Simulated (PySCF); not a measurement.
Gas-phase reaction: 2 InHCl₂ + 3 H + N ⇌ InCl₃.NH₃ + InH₂Cl

Energies from PySCF, thermal terms from the rigid-rotor harmonic-oscillator model, ideal gas at 1 bar. † marks an energy on the PBE0/def2-TZVP geometry and frequencies; other levels use their own. MP2 freezes the core. Open shells (unrestricted): H (multiplicity 2), N (multiplicity 4); the rest are closed-shell singlets. In: scalar-relativistic def2 core potential, no spin-orbit coupling. Adducts (InCl₃.NH₃) have no counterpoise correction, and HF, PBE, BLYP, B3LYP and PBE0 lack dispersion. InHCl₂, InCl₃.NH₃, InH₂Cl: computed as isolated molecules; such fragments, hydroxides, amides, oligomers or adducts are transient or little studied in the gas. MP2 isn't extrapolated to the basis-set limit.

```csv
level,"ΔH°(298 K), kJ"
BLYP/def2-TZVP†,-1245
M06-2X/def2-TZVP†,[?]
MP2/def2-SVP†,-1186
MP2/def2-TZVPP†,[?]
PBE/def2-TZVP†,[?]
PBE0/def2-TZVP,-1243
ωB97M-V/def2-TZVP†,-1272
```

Complete the blanks.


- M06-2X/def2-TZVP†, ΔH°(298 K), kJ: -1264
- MP2/def2-TZVPP†, ΔH°(298 K), kJ: -1238
- PBE/def2-TZVP†, ΔH°(298 K), kJ: -1263
